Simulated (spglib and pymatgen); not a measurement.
Simulated powder pattern, Cu Kα, λ = 1.54184 Å (kinematic, ideal powder, no thermal factors, no anomalous dispersion; the 14 strongest lines at most, above 1 %, up to 2θ = 90°):

| 2θ (°) | I/Imax (%) |
|---|---|
| 14.99 | 34 |
| 28.93 | 24 |
| 30.24 | 100 |
| 35.06 | 24 |
| 46.07 | 7.3 |
| 50.42 | 48 |
| 52.91 | 5.3 |
| 59.93 | 38 |
| 62.89 | 8.9 |
| 65.06 | 4.5 |
| 70.68 | 5.8 |
| 74.09 | 6.4 |
| 82.06 | 15 |
| 84.68 | 12 |

### Question
Which structure gives this pattern?
(A) Ca2RuO4, Pbca (No. 61), a = 5.3854 Å, b = 5.4226 Å, c = 12.0925 Å, α = β = γ = 90.00°
(B) Ca2Ru2O7, Fd-3m, origin choice 1 (No. 227), a = b = c = 10.2377 Å, α = β = γ = 90.00°
(C) Ca3Ru2O7, Cmc2₁ (No. 36), a = 19.5200 Å, b = 5.3769 Å, c = 5.5560 Å, α = β = γ = 90.00°

### Answer
B, Ca2Ru2O7, Fd-3m, origin choice 1 (No. 227), a = b = c = 10.2377 Å, α = β = γ = 90.00°

Other candidates: Ca3Ru2O7, DFT-relaxed, Materials Project mp-3258; Ca2RuO4, DFT-relaxed, Materials Project mp-21466.

The structure is the DFT-relaxed one (GGA, GGA+U or r2SCAN) of Materials Project entry mp-554638. (spglib and pymatgen; tolerance 0.01 Å.)
